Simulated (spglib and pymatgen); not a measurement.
Ba(AsRh)$_{2}$: one structure

An unreduced description of a crystal follows.

```yaml
crystal:
  lattice:
    - [-0.40263, -3.56113, 1.91044]
    - [12.02547, -4.08343, -5.07725]
    - [12.77218, -2.26216, -1.52495]
  atoms:
    - { symbol: As, position: [0.02691, 0.02658, 0.25708] }
    - { symbol: As, position: [0.52691, 0.52658, 0.54756] }
    - { symbol: As, position: [0.52691, 0.52658, 0.25708] }
    - { symbol: As, position: [0.02691, 0.02658, 0.54756] }
    - { symbol: Ba, position: [0.02691, 0.02658, 0.90232] }
    - { symbol: Ba, position: [0.52691, 0.52658, 0.90232] }
    - { symbol: Rh, position: [0.02691, 0.52658, 0.15232] }
    - { symbol: Rh, position: [0.52691, 0.02658, 0.65232] }
    - { symbol: Rh, position: [0.02691, 0.52658, 0.65232] }
    - { symbol: Rh, position: [0.52691, 0.02658, 0.15232] }
```

Q: Find the space group, the conventional cell and the occupied Wyckoff positions.

A: Tetragonal, point group 4/mmm, Pearson symbol tI10; the primitive cell holds 5 atoms. Sites, in one of the equivalent choices of origin:

Space group I4/mmm (No. 139); a = b = 4.061 Å, c = 13.060 Å, α = β = γ = 90.00°

| atom | site | symmetry | x | y | z |
|---|---|---|---|---|---|
| Ba | 2a | 4/mmm | 0.0000 | 0.0000 | 0.0000 |
| As | 4e | 4mm | 0.0000 | 0.0000 | 0.3548 |
| Rh | 4d | -4m2 | 0.0000 | 0.5000 | 0.2500 |

Coordinates from mp-568113 of the Materials Project (computed, not measured). (spglib and pymatgen; tolerance 0.01 Å.)
